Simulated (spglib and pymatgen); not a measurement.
Data:

```yaml
crystal:
  lattice:
    - [2.60557, 1.50432, 4.14244]
    - [-2.60557, 1.50432, 4.14244]
    - [0.00000, -3.00865, 4.14244]
  atoms:
    - { symbol: Li, position: [0.00000, 0.00000, 0.00000] }
    - { symbol: Li, position: [0.50000, 0.50000, 0.50000] }
    - { symbol: Ca, position: [0.25000, 0.25000, 0.25000] }
    - { symbol: Ca, position: [0.75000, 0.75000, 0.75000] }
    - { symbol: H, position: [0.69843, 0.80157, 0.25000] }
    - { symbol: H, position: [0.30157, 0.19843, 0.75000] }
    - { symbol: H, position: [0.25000, 0.69843, 0.80157] }
    - { symbol: H, position: [0.75000, 0.30157, 0.19843] }
    - { symbol: H, position: [0.80157, 0.25000, 0.69843] }
    - { symbol: H, position: [0.19843, 0.75000, 0.30157] }
```

Question: Reduce this cell to its standard setting and name the space group.

Answer: Trigonal, point group -3m, Pearson symbol hR10; the primitive cell holds 10 atoms. Sites, in one of the equivalent choices of origin:

Space group R-3c, hexagonal axes (No. 167); a = 5.2111 Å, b = 5.2111 Å, c = 12.4273 Å, α = 90.00°, β = 90.00°, γ = 120.00°

```json
[
 {"atom": "Li", "site": "6b", "symmetry": "-3.", "x": "0.0000", "y": "0.0000", "z": "0.0000"},
 {"atom": "Ca", "site": "6a", "symmetry": "32", "x": "0.0000", "y": "0.0000", "z": "0.2500"},
 {"atom": "H", "site": "18e", "symmetry": ".2", "x": "0.5516", "y": "0.5516", "z": "0.2500"}
]
```

Coordinates from mp-1079935 of the Materials Project (computed, not measured). Analysis: spglib and pymatgen, 0.01 Å.
